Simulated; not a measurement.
# Decaying states in the gap of Na2P2C, part 2 of 2

Wanted: the relaxed cell of Na2P2C, its band edges and its decay constants. It is built by putting Na for Li, P for N in the Li2CN2 structure of space group I4/mmm, with the volume rescaled by atomic radii. The parent structure comes from the Materials Project.

PBE DFT, plane waves, PAW files (the session's first sound run).

So far, gap on the k-mesh (eV): step 3 (band edges) 1.14.

The structure was built from a prototype and need not be the compound's stable phase.

## Step 6: Complex bands, plane (001)

The same for the (001) plane, at (0, 0), (-0.5, -0.5) and (0.5, 0), to see how the decay depends on direction.

The input, input.yaml:

```yaml
crystal:
  lattice:
    - [5.672958237, 0.0, 0.0]
    - [0.0, 5.672958237, 0.0]
    - [2.836479118, 2.836479118, 4.853462968]
  atoms:
    - { symbol: Na, position: [0.25, 0.75, 0.5] }
    - { symbol: Na, position: [0.75, 0.25, 0.5] }
    - { symbol: C, position: [0.0, 0.0, 0.0] }
    - { symbol: P, position: [0.8294453007, 0.8294453007, 0.3411093986] }
    - { symbol: P, position: [0.1705546993, 0.1705546993, 0.6588906014] }
kpoints:
  mp_grid: { grid: [6, 6, 6] }
scf:
  occupations: { method: fixed }
hamiltonian:
  xc: pbe
output:
  eigenvalues: true
  transmission:
    leads: [[0, 0]]
    kpoints: [[0.0, 0.0], [-0.5, -0.5], [0.5, 0.0]]
    e_range: [-1.0, 2.14]
    de: 0.08
```

Command:

```
$ dft run input.yaml --threads 2 --pin off --max-ram 4096MiB --backend cpu --events-out ev --progress --plain --runs-dir out
```

Wall time 53 s (2 threads of Arm Neoverse V2, shared host); peak memory 0.73 GiB.

Numbers from this step:

* free energy: -4735.0808 eV
* decay constant at the filling level, zone centre: 0.1847 Å⁻¹
* decay constant at the filling level, slowest listed point: 0.1113 Å⁻¹

K parallel (0, 0); values up to 1.5 1/Å, a degenerate pair printed once or twice; energies at which all values exceed this have no row. Im kz of the slowest decaying states against energy, zero at the highest filled level on the SCF mesh:

```csv
energy (eV),decay 1 (Å⁻¹),decay 2 (Å⁻¹),decay 3 (Å⁻¹),decay 4 (Å⁻¹)
-1.00,0.470,0.529,1.04,1.10
-0.76,0.469,0.515,1.01,1.08
-0.52,0.465,0.500,0.980,1.05
-0.36,0.461,0.489,0.961,1.04
-0.12,0.452,0.471,0.930,1.01
-0.04,0.449,0.465,0.920,1.01
0.12,0.114,0.441,0.451,0.899
0.36,0.164,0.428,0.428,0.866
0.60,0.185,0.402,0.411,0.831
0.76,0.189,0.382,0.398,0.807
1.00,0.183,0.349,0.376,0.770
1.24,0.160,0.309,0.348,0.730
1.48,0.112,0.258,0.314,0.688
1.64,0.0229,0.212,0.285,0.658
1.88,0.0940,0.228,0.610,0.802
2.12,0.117,0.557,0.773,0.906
```

K parallel (0, 0). Table of Re kz of states that move upwards by energy, zero at the highest filled level on the SCF mesh:

```csv
energy (eV),channel 1 (Å⁻¹),channel 2 (Å⁻¹),channel 3 (Å⁻¹)
-1.00,0.198,0.198,-
-0.92,0.236,0.236,-
-0.84,0.270,0.270,-
-0.76,0.302,0.302,-
-0.68,0.333,0.333,-
-0.60,0.362,0.362,-
-0.52,0.391,0.391,-
-0.44,0.421,0.421,-
-0.36,0.451,0.451,-
-0.28,0.482,0.482,-
-0.12,0.557,0.557,-
-0.04,0.634,0.634,-
0.04,-,-,-
0.12,-,-,-
0.20,-,-,-
0.28,-,-,-
0.36,-,-,-
0.44,-,-,-
0.52,-,-,-
0.60,-,-,-
0.68,-,-,-
0.76,-,-,-
0.84,-,-,-
0.92,-,-,-
1.00,-,-,-
1.08,-,-,-
1.16,-,-,-
1.24,-,-,-
1.40,-,-,-
1.48,-,-,-
1.56,-,-,-
1.64,-,-,-
1.72,-0.567,-0.567,-
1.80,-0.528,-0.528,-
1.88,-0.497,-0.497,-
1.96,-0.576,-0.469,-0.469
2.04,-0.504,-0.442,-0.442
2.12,-0.452,-0.417,-0.417
```

K parallel (-0.5, -0.5); values up to 1.5 1/Å, a degenerate pair printed once or twice; energies at which all values exceed this have no row. Im kz of the slowest decaying states against energy, zero at the highest filled level on the SCF mesh:

```csv
energy (eV),decay 1 (Å⁻¹),decay 2 (Å⁻¹),decay 3 (Å⁻¹),decay 4 (Å⁻¹)
-1.00,0.543,1.09,1.46,-
-0.84,0.540,1.07,1.45,-
-0.76,0.539,1.06,1.44,-
-0.60,0.535,1.05,1.42,1.50
-0.52,0.533,1.04,1.41,1.49
-0.36,0.528,1.02,1.40,1.48
-0.28,0.525,1.01,1.39,1.48
-0.12,0.520,0.994,1.37,1.47
-0.04,0.516,0.985,1.36,1.46
0.12,0.0697,0.509,0.966,1.35
0.28,0.097,0.502,0.948,1.33
0.36,0.104,0.498,0.938,1.32
0.52,0.111,0.489,0.919,1.30
0.60,0.111,0.484,0.910,1.29
0.76,0.105,0.474,0.89,1.27
0.84,0.0977,0.469,0.880,1.27
1.00,0.0730,0.458,0.860,1.25
1.16,0.446,0.839,1.23,1.38
1.24,0.440,0.829,1.22,1.38
1.40,0.426,0.808,1.20,1.37
1.48,0.419,0.797,1.19,1.36
1.64,0.404,0.774,1.17,1.35
1.72,0.396,0.763,1.16,1.35
1.88,0.379,0.740,1.14,1.33
1.96,0.370,0.728,1.13,1.33
2.12,0.351,0.703,1.11,1.32
```

K parallel (-0.5, -0.5). The Re kz of states that move upwards by energy, zero at the highest filled level on the SCF mesh:

```csv
energy (eV),channel 1 (Å⁻¹),channel 2 (Å⁻¹)
-1.00,-0.316,0.331
-0.84,-0.274,0.373
-0.68,-0.233,0.414
-0.52,-0.192,0.455
-0.44,-0.171,0.476
-0.28,-0.128,0.519
-0.12,-0.0783,0.569
-0.04,-0.0436,0.604
0.04,-,-
0.20,-,-
0.36,-,-
0.52,-,-
0.60,-,-
0.76,-,-
0.92,-,-
1.08,-,-
1.24,-0.581,0.0667
1.40,-0.532,0.115
1.56,-0.492,0.155
1.64,-0.474,0.173
1.80,-0.438,0.209
1.96,-0.403,0.245
2.12,-0.367,0.280
```

K parallel (0.5, 0); values up to 1.5 1/Å, a degenerate pair printed once or twice; energies at which all values exceed this have no row. Im kz of the slowest decaying states against energy, zero at the highest filled level on the SCF mesh:

```csv
energy (eV),decay 1 (Å⁻¹),decay 2 (Å⁻¹),decay 3 (Å⁻¹),decay 4 (Å⁻¹)
-1.00,0.122,0.500,0.697,1.38
-0.84,0.0889,0.412,0.682,1.37
-0.76,0.179,0.324,0.675,1.36
-0.60,0.251,0.349,0.660,1.35
-0.52,0.272,0.406,0.653,1.34
-0.36,0.301,0.459,0.638,1.32
-0.28,0.311,0.474,0.631,1.32
-0.12,0.324,0.492,0.616,1.30
-0.04,0.329,0.497,0.608,1.30
0.12,0.334,0.503,0.593,1.28
0.28,0.334,0.504,0.577,1.27
0.36,0.332,0.502,0.569,1.26
0.52,0.326,0.497,0.553,1.25
0.60,0.322,0.493,0.545,1.24
0.76,0.309,0.483,0.529,1.22
0.84,0.301,0.477,0.521,1.21
1.00,0.280,0.462,0.504,1.20
1.16,0.251,0.443,0.488,1.18
1.24,0.233,0.432,0.479,1.17
1.40,0.184,0.407,0.462,1.16
1.48,0.147,0.392,0.453,1.15
1.64,0.354,0.435,1.13,-
1.72,0.331,0.426,1.12,1.49
1.88,0.0716,0.262,0.407,1.11
1.96,0.119,0.204,0.398,1.10
2.12,0.0729,0.161,0.377,1.08
```

At the listed wavevectors the last open channel is at -0.04 eV and the next at +1.16 eV on the grid. At +0.60 eV, the grid energy nearest the filling level (the middle of the gap on the SCF mesh), the slowest state at the listed wavevectors decays with κ = 0.111 Å⁻¹, its amplitude falling by e over 9.0 Å; the first such run, plane (110), gave 0.257 Å⁻¹.

## Step 7: Band edges at another level

This step: LDA DFT, plane waves, PAW files.

The edges again with LDA, at the same atoms.

The input, input.yaml:

```yaml
crystal:
  lattice:
    - [-2.8364791183, 2.8364791183, 4.8534629683]
    - [2.8364791183, -2.8364791183, 4.8534629683]
    - [2.8364791183, 2.8364791183, -4.8534629683]
  atoms:
    - { symbol: Na, position: [0.25, 0.75, 0.5] }
    - { symbol: Na, position: [0.75, 0.25, 0.5] }
    - { symbol: C, position: [0.0, 0.0, 0.0] }
    - { symbol: P, position: [0.1705546993, 0.1705546993, 0.0] }
    - { symbol: P, position: [0.8294453007, 0.8294453007, 0.0] }
kpoints:
  mp_grid: { grid: [8, 8, 8] }
  band_path: { path: [VBM, CBM], npoints: 30 }
scf:
  occupations: { method: fixed }
hamiltonian:
  xc: lda
output:
  eigenvalues: true
```

Elapsed: 6.6 s, on 2 threads; peak memory 0.45 GiB.

This step gave:

| Quantity | Value |
| --- | --- |
| free energy | -4627.3974 eV |
| Fermi energy | 1.175 eV |
| gap on the k-mesh | 1.056 eV |
| gap on path | 1.056 eV, by band count; negative where bands overlap |
| direct gap on path | 1.056 eV |

Levels at VBM (eV): -5.62, -3.77, -3.63, -3.20, -1.83, 0.00, 1.06, 3.06, 3.11, 4.78, 5.38.

The searched edges give 1.06 eV, as on the mesh.

Between step 3 and this run (LDA) the value for the gap on the k-mesh moves from 1.14 eV to 1.06 eV.

## Step 8: Complex bands at another level

This step: LDA DFT, plane waves, PAW files; complex bands by layer matching along the plane's normal.

The complex bands at that level, over its own gap, at (0, 0) and (-0.5, -0.5).

The input, input.yaml:

```yaml
crystal:
  lattice:
    - [6.29661261, 0.0, 0.0]
    - [1.185538268, 6.183997847, 0.0]
    - [2.555537171, -3.091998924, 4.011387238]
  atoms:
    - { symbol: Na, position: [0.75, 0.75, 0.5] }
    - { symbol: Na, position: [0.25, 0.25, 0.5] }
    - { symbol: C, position: [0.0, 0.0, 0.0] }
    - { symbol: P, position: [0.1705546993, 0.1705546993, 0.0] }
    - { symbol: P, position: [0.8294453007, 0.8294453007, 0.0] }
kpoints:
  mp_grid: { grid: [6, 6, 6] }
scf:
  occupations: { method: fixed }
hamiltonian:
  xc: lda
output:
  eigenvalues: true
  transmission:
    leads: [[0, 0]]
    kpoints: [[0.0, 0.0], [-0.5, -0.5]]
    e_range: [-1.0, 2.06]
    de: 0.08
```

It took 53 s on 2 threads; peak memory 0.87 GiB.

This step gave:

```
free energy                                               : -4627.3973 eV
level to which the leads are filled                       : 0.5280 eV from the Fermi level
decay constant at the filling level, zone centre          : 0.2941 Å⁻¹
decay constant at the filling level, slowest listed point : 0.238 Å⁻¹
```

K parallel (0, 0); values up to 1.5 1/Å, a degenerate pair printed once or twice; energies at which all values exceed this have no row. Table of Im kz of the slowest decaying states by energy, zero at the highest filled level on the SCF mesh:

```csv
energy (eV),decay 1 (Å⁻¹),decay 2 (Å⁻¹),decay 3 (Å⁻¹),decay 4 (Å⁻¹)
-1.00,0.265,0.640,0.670,1.04
-0.76,0.348,0.632,0.647,1.02
-0.60,0.384,0.625,0.631,1.01
-0.36,0.422,0.605,0.611,0.999
-0.12,0.449,0.576,0.594,0.981
-0.04,0.455,0.566,0.587,0.975
0.12,0.150,0.466,0.543,0.573
0.28,0.224,0.475,0.519,0.557
0.52,0.294,0.476,0.483,0.531
0.76,0.341,0.344,0.487,0.500
0.92,0.220,0.370,0.476,0.488
1.16,0.402,0.436,0.486,0.519
1.40,0.386,0.428,0.482,0.509
1.64,0.319,0.448,0.474,0.491
1.80,0.247,0.458,0.467,0.476
2.04,0.178,0.447,0.455,0.471
```

K parallel (0, 0). Re kz of states that move upwards, channel 1 against energy, zero at the highest filled level on the SCF mesh:

```csv
energy (eV),"Re kz of states that move upwards, channel 1 (Å⁻¹)"
-1.00,0.225
-0.84,0.300
-0.68,0.367
-0.60,0.400
-0.44,0.466
-0.28,0.538
-0.12,0.627
-0.04,0.695
0.04,-
0.12,-
0.28,-
0.44,-
0.60,-
0.76,-
0.92,-
1.00,-
1.16,-0.593
1.32,-0.481
1.48,-0.397
1.64,-0.318
1.72,-0.275
1.88,-0.121
2.04,-
```

K parallel (-0.5, -0.5); values up to 1.5 1/Å, a degenerate pair printed once or twice; energies at which all values exceed this have no row. The Im kz of the slowest decaying states by energy, zero at the highest filled level on the SCF mesh:

```csv
energy (eV),decay 1 (Å⁻¹),decay 2 (Å⁻¹),decay 3 (Å⁻¹),decay 4 (Å⁻¹)
-1.00,0.624,0.728,0.826,1.12
-0.84,0.612,0.738,0.819,1.07
-0.68,0.599,0.750,0.811,1.02
-0.52,0.584,0.764,0.803,0.947
-0.36,0.568,0.782,0.794,0.855
-0.20,0.551,0.707,0.785,0.806
-0.12,0.542,0.569,0.78,0.822
-0.04,0.105,0.532,0.775,0.842
0.04,0.0961,0.464,0.522,0.770
0.20,0.163,0.500,0.760,0.839
0.36,0.206,0.475,0.749,0.769
0.52,0.238,0.449,0.682,0.738
0.68,0.263,0.419,0.572,0.726
0.84,0.284,0.385,0.431,0.714
1.00,0.217,0.301,0.346,0.702
1.16,0.300,0.315,0.689,0.973
1.24,0.273,0.321,0.682,0.976
1.40,0.206,0.332,0.669,0.980
1.56,0.0826,0.340,0.655,0.982
1.72,0.155,0.346,0.642,0.982
1.88,0.200,0.351,0.627,0.981
2.04,0.219,0.354,0.613,0.972
```

K parallel (-0.5, -0.5). Re kz of states that move upwards against energy, zero at the highest filled level on the SCF mesh:

```csv
energy (eV),channel 1 (Å⁻¹),channel 2 (Å⁻¹)
-1.00,-0.403,-
-0.84,-0.356,-
-0.68,-0.310,-
-0.60,-0.286,-
-0.44,-0.235,-
-0.28,-0.178,-
-0.12,-0.101,-
-0.04,-0.0143,-
0.04,-,-
0.12,-,-
0.28,-,-
0.44,-,-
0.60,-,-
0.76,-,-
0.92,-,-
1.00,-,-
1.16,-0.485,-
1.32,-0.308,-
1.48,-0.163,-
1.64,0.191,-
1.72,0.0401,0.253
1.88,0.160,0.335
2.04,0.238,0.399
```

At the listed wavevectors the last open channel is at -0.04 eV and the next at +1.08 eV on the grid. At +0.52 eV, the grid energy nearest the filling level (the middle of the gap on the SCF mesh), the slowest state at the listed wavevectors decays with κ = 0.238 Å⁻¹, its amplitude falling by e over 4.2 Å; the first such run, plane (110), gave 0.257 Å⁻¹.

## Step 9: A repeat with changed settings

This step: PBE DFT, plane waves, PAW files; complex bands by layer matching along the plane's normal; changed: scf.initial_density.chi_scale = 0.1, scf.algorithm = "density_mixing".

This run repeats an earlier one, its twin (the complex run, plane (110)), with two settings changed (scf.initial_density.chi_scale, scf.algorithm; files written aside). It is meant to test whether the numerical route changes the result or only the time. Where the input is shown as a difference, that is against the step before, not the twin.

input.yaml: that of step 8 with these lines changed.

```diff
@@ -15,4 +15,6 @@
   occupations: { method: fixed }
+  initial_density: { chi_scale: 0.1 }
+  algorithm: density_mixing
 hamiltonian:
-  xc: lda
+  xc: pbe
 output:
@@ -22,3 +24,3 @@
     kpoints: [[0.0, 0.0], [-0.5, -0.5]]
-    e_range: [-1.0, 2.06]
+    e_range: [-1.0, 2.14]
     de: 0.08
```

Wall time 55 s (2 threads); peak memory 0.86 GiB.

This step gave:

| Item | Value |
| --- | --- |
| free energy | -4735.0809 eV |
| Fermi energy | 1.388 eV |
| gap on the k-mesh | 1.144 eV |
| level to which the leads are filled | 0.5718 eV from the Fermi level |
| decay constant at the filling level, zone centre | 0.3160 Å⁻¹ |
| decay constant at the filling level, slowest listed point | 0.257 Å⁻¹ |

K parallel (0, 0); values up to 1.5 1/Å, a degenerate pair printed once or twice; energies at which all values exceed this have no row. The Im kz of the slowest decaying states by energy, zero at the highest filled level on the SCF mesh:

```csv
energy (eV),decay 1 (Å⁻¹),decay 2 (Å⁻¹),decay 3 (Å⁻¹),decay 4 (Å⁻¹)
-1.00,0.258,0.667,0.686,1.06
-0.84,0.325,0.664,0.672,1.05
-0.68,0.370,0.657,0.660,1.04
-0.52,0.404,0.640,0.653,1.03
-0.36,0.429,0.623,0.645,1.02
-0.20,0.449,0.605,0.636,1.01
-0.04,0.465,0.585,0.625,1.000
0.12,0.152,0.477,0.564,0.613
0.28,0.226,0.486,0.540,0.600
0.44,0.277,0.493,0.514,0.585
0.60,0.316,0.485,0.498,0.569
0.68,0.333,0.469,0.500,0.560
0.84,0.335,0.362,0.502,0.526
1.00,0.222,0.386,0.503,0.521
1.16,0.407,0.499,0.502,0.539
1.32,0.425,0.474,0.500,0.535
1.48,0.441,0.447,0.497,0.528
1.64,0.416,0.454,0.492,0.517
1.80,0.381,0.465,0.486,0.503
1.96,0.338,0.475,0.479,0.487
2.12,0.278,0.468,0.471,0.483
```

K parallel (0, 0). Re kz of states that move upwards, channel 1 against energy, zero at the highest filled level on the SCF mesh:

```csv
energy (eV),"Re kz of states that move upwards, channel 1 (Å⁻¹)"
-1.00,0.213
-0.92,0.254
-0.84,0.291
-0.76,0.326
-0.68,0.360
-0.60,0.394
-0.52,0.428
-0.44,0.462
-0.36,0.497
-0.28,0.535
-0.12,0.625
-0.04,0.693
0.04,-
0.12,-
0.20,-
0.28,-
0.36,-
0.44,-
0.52,-
0.60,-
0.68,-
0.76,-
0.84,-
0.92,-
1.00,-
1.08,-
1.16,-0.707
1.24,-0.604
1.40,-0.493
1.48,-0.450
1.56,-0.412
1.64,-0.376
1.72,-0.341
1.80,-0.307
1.88,-0.272
1.96,-0.235
2.04,-0.193
2.12,-0.136
```

K parallel (-0.5, -0.5); values up to 1.5 1/Å, a degenerate pair printed once or twice; energies at which all values exceed this have no row. Im kz of the slowest decaying states against energy, zero at the highest filled level on the SCF mesh:

```csv
energy (eV),decay 1 (Å⁻¹),decay 2 (Å⁻¹),decay 3 (Å⁻¹),decay 4 (Å⁻¹)
-1.00,0.642,0.745,0.847,1.13
-0.84,0.631,0.757,0.840,1.08
-0.76,0.625,0.762,0.837,1.05
-0.60,0.612,0.776,0.829,0.992
-0.52,0.604,0.783,0.825,0.955
-0.36,0.589,0.800,0.817,0.862
-0.28,0.581,0.799,0.810,0.813
-0.12,0.564,0.573,0.804,0.837
-0.04,0.110,0.554,0.799,0.855
0.12,0.138,0.535,0.711,0.790
0.28,0.190,0.513,0.780,0.843
0.36,0.211,0.501,0.775,0.809
0.52,0.243,0.476,0.730,0.765
0.60,0.257,0.463,0.684,0.759
0.76,0.280,0.434,0.575,0.748
0.84,0.291,0.418,0.511,0.743
1.00,0.308,0.349,0.383,0.731
1.16,0.323,0.342,0.719,0.995
1.24,0.319,0.329,0.713,0.997
1.40,0.264,0.341,0.701,1.00
1.48,0.229,0.345,0.695,1.00
1.64,0.0661,0.144,0.353,0.682
1.72,0.127,0.157,0.357,0.675
1.88,0.0874,0.201,0.362,0.662
1.96,0.219,0.365,0.656,0.999
2.12,0.239,0.368,0.643,0.982
```

K parallel (-0.5, -0.5). Table of Re kz of states that move upwards by energy, zero at the highest filled level on the SCF mesh:

```csv
energy (eV),channel 1 (Å⁻¹),channel 2 (Å⁻¹)
-1.00,-0.412,-
-0.84,-0.364,-
-0.68,-0.316,-
-0.52,-0.267,-
-0.44,-0.240,-
-0.28,-0.181,-
-0.12,-0.103,-
-0.04,-0.0156,-
0.04,-,-
0.20,-,-
0.36,-,-
0.52,-,-
0.60,-,-
0.76,-,-
0.92,-,-
1.08,-,-
1.24,-0.496,-
1.40,-0.311,-
1.56,-0.158,-
1.64,-0.0395,-
1.80,0.246,-
1.96,0.0668,0.333
2.12,0.182,0.399
```

The least decay constant is 0.257 Å⁻¹ against 0.257 Å⁻¹ in the twin: no change within 1 %.

## Step 10: Results

```
band gap                                         : 1.14 eV
least decay constant at mid-gap, normal to (110) : 0.257 Å⁻¹
least decay constant at mid-gap, normal to (001) : 0.111 Å⁻¹
least decay constant on a mesh, normal to (110)  : 0.252 Å⁻¹
least decay constant, LDA                        : 0.238 Å⁻¹
```

In words: With PBE, the slowest decay at the wavevectors tried is κ = 0.111 Å⁻¹, normal to (001). Through such a film the transmission near mid-gap falls as exp(−2κd), a factor of ten every 10 Å. The decay depends on direction: 2.3 times faster normal to (110). A free electron under a barrier of half the gap would need a mass of 0.083 mₑ to decay at this rate. The slowest decay isn't at the zone centre. With LDA the gap goes from 1.14 to 1.06 eV and the decay constant, over the first 2 listed wavevectors, from 0.257 to 0.238 Å⁻¹. The compound is made up by substitution; its stability against other phases and against distortions of the cell's symmetry was not tested. A semilocal functional narrows gaps, so real decay constants are likely larger.

[Logs are printed without paths, hosts, clocks, repeated set-up lines and the standing remarks that a program may print on its own settings, such as how far it seeks lower states.]

[Hosts, paths, dates, database ids (printed as entryN), source tags and the programs' standing remarks are cut or masked in the printed files.]

[New means built here by substitution; the compound itself may be known and measured.]
